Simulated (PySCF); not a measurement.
Gas-phase reaction: SiF4 + 2 SiCl3 + F2 ⇌ 3 SiCl2F2

Method: PySCF energies plus ideal-gas RRHO corrections (1 bar). † marks an energy on the PBE0/def2-TZVP geometry and frequencies. MP2 and CCSD(T) freeze the core. Open shells (unrestricted): SiCl3 (multiplicity 2); the rest are closed-shell singlets. MP2 isn't extrapolated to the basis-set limit; its ΔH°(298 K) is -1123.0 kJ in def2-SVP and -1168.7 kJ in def2-TZVPP. CCSD(T) isn't extrapolated to the basis-set limit; its ΔH°(298 K) is -1080.7 kJ in def2-SVP and -1130.3 kJ in def2-TZVPP. The harmonic model lacks anharmonicity and excited electronic states, which grow with temperature; levels with a mode under 35 cm⁻¹ are left out.

ΔH° and ΔS° at 298 K: CCSD(T)/def2-TZVPP† -1130 kJ, -157 J/K; M06-2X/def2-TZVP† -1135 kJ, -157 J/K; MP2/def2-TZVPP† -1169 kJ, -157 J/K.

**Question.** With the heat capacities included, give log10 K (1 bar) at 500, 600, 1600, 1800, 2500 K from CCSD(T)/def2-TZVPP†, M06-2X/def2-TZVP†, MP2/def2-TZVPP†.

**Answer.** 
```csv
T (K),CCSD(T)/def2-TZVPP†,M06-2X/def2-TZVP†,MP2/def2-TZVPP†
500,109.9,110.4,113.9
600,90.2,90.7,93.6
1600,29.0,29.2,30.3
1800,25.0,25.1,26.1
2500,16.0,16.1,16.8
```
